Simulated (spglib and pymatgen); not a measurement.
Space group P4/nmm, origin choice 1 (No. 129); a = 4.291 Å, b = 4.291 Å, c = 6.550 Å, α = 90.00°, β = 90.00°, γ = 90.00°

| atom | site | symmetry | x | y | z |
|---|---|---|---|---|---|
| Nd | 2c | 4mm | 0.5000 | 0.0000 | 0.3051 |
| Co | 2a | -4m2 | 0.0000 | 0.0000 | 0.0000 |
| Ge | 2c | 4mm | 0.0000 | 0.5000 | 0.1897 |

Problem. List the strongest reflections for Ag Kα radiation (λ = 0.560885 Å).

Solution. Simulated powder pattern, Ag Kα, λ = 0.560885 Å (kinematic, ideal powder, no thermal factors, no anomalous dispersion; the 30 strongest lines at most, above 1 %, up to 2θ = 30°):

```tsv
2θ (°)	d (Å)	I/Imax (%)	hkl
4.91	6.550	12	(001)
8.96	3.589	27	(101)
9.82	3.275	14	(002)
10.61	3.034	52	(110)
11.69	2.753	23	(111)
12.37	2.603	60	(102)
14.48	2.226	100	(112)
14.76	2.183	6.3	(003)
15.02	2.145	69	(200)
15.81	2.039	2.5	(201)
16.57	1.946	2.3	(103)
17.52	1.841	9.7	(211)
17.98	1.795	12	(202)
19.50	1.656	35	(212)
21.12	1.530	40	(104)+(203)
21.31	1.517	25	(220)
22.44	1.441	2.3	(213)+(114)
23.16	1.397	2.2	(301)
23.51	1.376	5.5	(222)
23.86	1.357	12	(310)
24.37	1.329	5.4	(311)
24.71	1.311	8.5	(302)
24.88	1.302	3.2	(204)
25.86	1.254	35	(312)
26.02	1.246	37	(214)+(223)
26.97	1.203	5.2	(115)
27.72	1.171	2.6	(321)
29.04	1.118	10	(322)
29.19	1.113	1.8	(224)
29.77	1.092	1.7	(006)
```

Structure: Materials Project mp-20531, relaxed with DFT. By spglib and pymatgen, symprec 0.01 Å.
